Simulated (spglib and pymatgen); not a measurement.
## KTiI3: a form to analyse

A powder of KTiI3 is hexagonal.

Simulated powder pattern, Ag Kα, λ = 0.560885 Å (kinematic, ideal powder, no thermal factors, no anomalous dispersion; the 18 strongest lines at most, above 1 %, up to 2θ = 30°):

```csv
2θ (°),I/Imax (%)
4.57,50
8.38,22
9.15,17
9.17,52
9.24,16
9.61,27
10.26,100
10.59,21
11.59,20
12.97,17
13.02,13
13.29,17
15.55,17
15.89,16
16.54,29
16.86,17
18.07,13
18.98,15
```

**Question.** Assign Miller indices and find the cell.

**Answer.** Centring P, a = b = 14.058 Å, c = 6.965 Å, α = β = 90.00°, γ = 120.00°. Lines: 4.57° (1 1 -2 0), 8.38° (1 2 -3 1)+(2 1 -3 1), 9.15° (2 2 -4 0), 9.17° (3 0 -3 1), 9.24° (0002), 9.61° (1 0 -1 2), 10.26° (2 2 -4 1), 10.59° (1 3 -4 1)+(3 1 -4 1), 11.59° (1 2 -3 2)+(2 1 -3 2), 12.97° (1 4 -5 1)+(4 1 -5 1), 13.02° (2 2 -4 2), 13.29° (1 3 -4 2)+(3 1 -4 2), 15.55° (1 2 -3 3)+(2 1 -3 3), 15.89° (6 0 -6 0), 16.54° (5 2 -7 0)+(2 5 -7 0), 16.86° (1 3 -4 3)+(3 1 -4 3), 18.07° (2 3 -5 3)+(3 2 -5 3), 18.98° (5 2 -7 2)+(2 5 -7 2). The structure behind the pattern has space group P6₃ (No. 173); the lines alone need not fix it.

Coordinates from mp-640578 of the Materials Project (computed, not measured). (spglib and pymatgen; tolerance 0.01 Å.)
